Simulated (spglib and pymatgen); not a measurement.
Space group P-3m1 (No. 164); a = b = 4.198 Å, c = 12.168 Å, α = β = 90.00°, γ = 120.00°

```json
[
 {"atom": "Ce", "site": "2c", "symmetry": "3m.", "x": "0.0000", "y": "0.0000", "z": "0.1648"},
 {"atom": "Si", "site": "2d", "symmetry": "3m.", "x": "0.6667", "y": "0.3333", "z": "0.0051"},
 {"atom": "I", "site": "2d", "symmetry": "3m.", "x": "0.3333", "y": "0.6667", "z": "0.3424"}
]
```

**Question.** Which lines does a powder of this crystal give with Cu Kα radiation (λ = 1.54184 Å)?

**Answer.** Simulated powder pattern, Cu Kα, λ = 1.54184 Å (kinematic, ideal powder, no thermal factors, no anomalous dispersion; the 30 strongest lines at most, above 1 %, up to 2θ = 90°):

| 2θ (°) | d (Å) | I/Imax (%) | hkl |
|---|---|---|---|
| 7.26 | 12.168 | 14 | (0001) |
| 14.56 | 6.084 | 19 | (0002) |
| 24.49 | 3.635 | 8.1 | (1 0 -1 0) |
| 25.57 | 3.483 | 69 | (0 1 -1 1) |
| 28.60 | 3.121 | 43 | (0 1 -1 2)+(1 0 -1 2) |
| 29.36 | 3.042 | 8.6 | (0004) |
| 33.09 | 2.707 | 100 | (1 0 -1 3)+(0 1 -1 3) |
| 38.59 | 2.333 | 11 | (1 0 -1 4)+(0 1 -1 4) |
| 43.10 | 2.099 | 44 | (1 1 -2 0) |
| 44.68 | 2.028 | 13 | (0006) |
| 44.82 | 2.022 | 15 | (1 0 -1 5)+(0 1 -1 5) |
| 45.73 | 1.984 | 6.7 | (1 1 -2 2) |
| 50.79 | 1.798 | 10 | (2 0 -2 1) |
| 51.61 | 1.771 | 3.1 | (0 1 -1 6)+(1 0 -1 6) |
| 52.55 | 1.742 | 7.7 | (2 0 -2 2)+(0 2 -2 2) |
| 53.01 | 1.728 | 9.8 | (1 1 -2 4) |
| 55.39 | 1.659 | 23 | (0 2 -2 3)+(2 0 -2 3) |
| 58.89 | 1.568 | 6.9 | (0 1 -1 7)+(1 0 -1 7) |
| 59.22 | 1.560 | 3.2 | (0 2 -2 4)+(2 0 -2 4) |
| 63.82 | 1.458 | 26 | (1 1 -2 6) |
| 63.93 | 1.456 | 5.1 | (0 2 -2 5)+(2 0 -2 5) |
| 66.65 | 1.403 | 5.0 | (0 1 -1 8)+(1 0 -1 8) |
| 68.75 | 1.365 | 8.4 | (1 2 -3 1) |
| 70.23 | 1.340 | 6.4 | (1 2 -3 2)+(2 1 -3 2) |
| 72.65 | 1.301 | 20 | (2 1 -3 3)+(1 2 -3 3) |
| 74.94 | 1.267 | 8.9 | (1 0 -1 9)+(0 1 -1 9) |
| 75.71 | 1.256 | 3.3 | (2 0 -2 7)+(0 2 -2 7) |
| 76.00 | 1.252 | 3.1 | (2 1 -3 4)+(1 2 -3 4) |
| 79.02 | 1.212 | 7.5 | (3 0 -3 0) |
| 80.23 | 1.196 | 5.4 | (2 1 -3 5)+(1 2 -3 5) |

Structure: Materials Project mp-29535, relaxed with DFT. (spglib and pymatgen; tolerance 0.01 Å.)
